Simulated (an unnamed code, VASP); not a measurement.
# Cross-check of H2C5 (armchair C ribbon N=5 H edges) between VASP and the unnamed code, part 2 of 2

Wanted: the spread between two codes on one cell, functional and k mesh. The cell is taken from a series of runs on this material, whose earlier steps may have relaxed, scaled, displaced or heated it; both programs get it as it stands.

VASP 6.6.1 and the unnamed code.

So far: Set-up; the unnamed code: single point, HSE06; VASP: single point, HSE06.

## (3) VASP: single point, HSE06 (continued)

Level of this step: HSE06; plane waves and PAW (C, H) (VASP).

Numbers of over 12 decimals in the logs are rounded to 6 here.

OUTCAR, selected parts (step 3):

```text
ion  position               nearest neighbor table
   1  0.323  0.500  0.008-  13 1.09   4 1.37   9 1.42
   2  0.500  0.500  1.000-  10 1.43   9 1.43   5 1.44
   3  0.677  0.500  0.008-  14 1.09   6 1.37  10 1.42
   4  0.323  0.500  0.326-  11 1.09   1 1.37   7 1.42
   5  0.500  0.500  0.334-   8 1.43   7 1.43   2 1.44
   6  0.677  0.500  0.326-  12 1.09   3 1.37   8 1.42
   7  0.410  0.500  0.500-   4 1.42   5 1.43   9 1.44
   8  0.590  0.500  0.500-   6 1.42   5 1.43  10 1.44
   9  0.410  0.500  0.833-   1 1.42   2 1.43   7 1.44
  10  0.590  0.500  0.833-   3 1.42   2 1.43   8 1.44
  11  0.253  0.500  0.444-   4 1.09
  12  0.747  0.500  0.444-   6 1.09
  13  0.253  0.500  0.889-   1 1.09
  14  0.747  0.500  0.889-   3 1.09

  LATTYP: Found a simple orthorhombic cell.
 ALAT       =     4.3124685129
 B/A-ratio  =     1.6232002574
 C/A-ratio  =     3.1935305635

 Subroutine GETGRP returns: Found  8 space group operations
 (whereof  2 operations were pure point group operations)

The static configuration has the point symmetry C_1h.
 The point group associated with its full space group is D_2h.

 Found      4 irreducible k-points:

   k-points           NKPTS =      4   k-points in BZ     NKDIM =      7   number of bands    NBANDS=     36

   dimension x,y,z NGX =   108 NGY =   54 NGZ =   32
   dimension x,y,z NGXF=   216 NGYF=  108 NGZF=   64

   ENCUT  =  520.0 eV  38.22 Ry    6.18 a.u.  25.61 13.02  8.02*2*pi/ulx,y,z

   NELECT =      44.0000    total number of electrons

 k-points in reciprocal lattice and weights: Automatic mesh
   0.00000000  0.00000000  0.00000000       0.143
   0.00000000  0.00000000  0.14285714       0.286
   0.00000000  0.00000000  0.28571429       0.286
   0.00000000  0.00000000  0.42857143       0.286

  exchange ACFDT corr.  =         0.00000000  see jH, gK, PRB 81, 115126

 average (electrostatic) potential at core
       1 -53.2474       2 -53.5569       3 -53.2474       4 -53.2474       5 -53.5568
       6 -53.2474       7 -53.5439       8 -53.5439       9 -53.5439      10 -53.5439
      11 -36.2606      12 -36.2606      13 -36.2606      14 -36.2606

 E-fermi :  -1.8950

 k-point     1 :       0.0000    0.0000    0.0000
  band No.  band energies     occupation
    ...
     18      -6.7818      2.00000
     19      -6.2652      2.00000
     20      -5.3183      2.00000
     21      -3.9433      2.00000
     22      -2.2041      1.99588
     23      -1.5859      0.00412
     24      -0.1854      0.00000
     25       0.9435      0.00000
     26       1.7378      0.00000
     27       1.7716      0.00000
    ...

 k-point     2 :       0.0000    0.0000    0.1429
  band No.  band energies     occupation
    ...
     18      -6.9734      2.00000
     19      -6.5343      2.00000
     20      -5.2762      2.00000
     21      -4.7257      2.00000
     22      -3.3078      2.00000
     23      -0.5538      0.00000
     24       0.7397      0.00000
     25       1.1020      0.00000
     26       1.5558      0.00000
     27       1.8987      0.00000
    ...

 k-point     3 :       0.0000    0.0000    0.2857
  band No.  band energies     occupation
    ...
     18      -7.5603      2.00000
     19      -7.1996      2.00000
     20      -6.1730      2.00000
     21      -5.0828      2.00000
     22      -4.6331      2.00000
     23       0.6319      0.00000
     24       0.9626      0.00000
     25       1.5802      0.00000
     26       2.3695      0.00000
     27       2.4202      0.00000
    ...

  Total       -3.2194462      0.0502951     -5.4569017      0.0000000      0.0000000      0.0000000
  in kB      -12.4071137      0.1938276    -21.0298279      0.0000000      0.0000000      0.0000000
  external PRESSURE =     -11.0810380 kB  Pullay stress =       0.0000000 kB

  energy-cutoff  :      520.00
  volume of cell :      415.74
      direct lattice vectors                 reciprocal lattice vectors
    13.772000000  0.000000000  0.000000000     0.072611095  0.000000000  0.000000000
     0.000000000  7.000000000  0.000000000     0.000000000  0.142857143  0.000000000
     0.000000000  0.000000000  4.312468513     0.000000000  0.000000000  0.231885751

 POSITION                                       TOTAL-FORCE (eV/Angst)
 -----------------------------------------------------------------------------------
      4.44830      3.50000      0.03331        -0.109468     -0.000000      0.415068
      6.88616      3.50000      4.31139        -0.000000      0.000000     -0.088670
      9.32402      3.50000      0.03331         0.109468     -0.000000      0.415068
      4.44830      3.50000      1.40418        -0.109468      0.000000     -0.415068
      6.88616      3.50000      1.43857        -0.000000      0.000000      0.088670
      9.32402      3.50000      1.40418         0.109468      0.000000     -0.415068
      5.65135      3.50000      2.15683         0.237455      0.000000      0.230531
      8.12097      3.50000      2.15683        -0.237455      0.000000      0.230531
      5.65135      3.50000      3.59313         0.237455      0.000000     -0.230531
      8.12097      3.50000      3.59313        -0.237455      0.000000     -0.230531
      3.48852      3.50000      1.91646         0.217727      0.000000     -0.132414
     10.28380      3.50000      1.91646        -0.217727      0.000000     -0.132414
      3.48852      3.50000      3.83350         0.217727      0.000000      0.132414
     10.28380      3.50000      3.83350        -0.217727      0.000000      0.132414
 -----------------------------------------------------------------------------------
    total drift:                               -0.000001     -0.000000      0.000055

  FREE ENERGIE OF THE ION-ELECTRON SYSTEM (eV)
  ---------------------------------------------------
  free  energy   TOTEN  =      -121.1035877853 eV

  energy  without entropy=     -121.1031646066  energy(sigma->0) =     -121.10337620

 total charge
# of ion       s       p       d       tot
------------------------------------------
    1        0.875   1.773   0.000   2.648
    2        0.865   1.761   0.000   2.627
    3        0.875   1.773   0.000   2.648
    4        0.875   1.773   0.000   2.648
    5        0.865   1.761   0.000   2.627
    6        0.875   1.773   0.000   2.648
    7        0.866   1.765   0.000   2.631
    8        0.866   1.765   0.000   2.631
    9        0.866   1.765   0.000   2.631
   10        0.866   1.765   0.000   2.631
   11        0.653   0.048   0.000   0.701
   12        0.653   0.048   0.000   0.701
   13        0.653   0.048   0.000   0.701
   14        0.653   0.048   0.000   0.701
--------------------------------------------------
tot         11.307  17.862   0.000  29.170

[... 1 further part left out ...]
```

## (4) Differences

Known differences besides the potentials themselves: exact exchange at q = 0 is treated differently, which shows on coarse meshes; VASP keeps PBE cores, the unnamed code makes them for the functional; the cutoff is 420 eV in the unnamed code and 520 eV in VASP; VASP takes a coarser grid for exact exchange (PRECFOCK = Fast). Total energies have different zeros and are not compared.

Compared:

| quantity | unnamed code | VASP | difference |
| --- | --- | --- | --- |
| gap on the k mesh (eV) | 0.646 | 0.618 | +0.028 |

A gap on the mesh is an upper bound, since the band edges may lie between its points.

## (5) Results

```
difference in gap on the k mesh (single point, HSE06) : 0.028 eV
```

**Reading.** The difference in gap on the k mesh is 0.028 eV (single point, HSE06), within the 0.08 eV picked in this series as the mark of a large difference. Such differences can come from data sets, numerical settings and the points named under the comparisons, not from the functional's error against experiment.

[Lines on the potential files, build, host, timing and source positions are cut from VASP's logs without a mark.]

[Logs are printed without paths, hosts, clocks, repeated set-up lines and the standing remarks that a program may print on its own settings, such as how far it seeks lower states.]

[Hosts, paths, dates, database ids (printed as entryN), source tags and the programs' standing remarks are cut or masked in the printed files.]

[VASP runs that did not converge can be left out without a line of their own.]
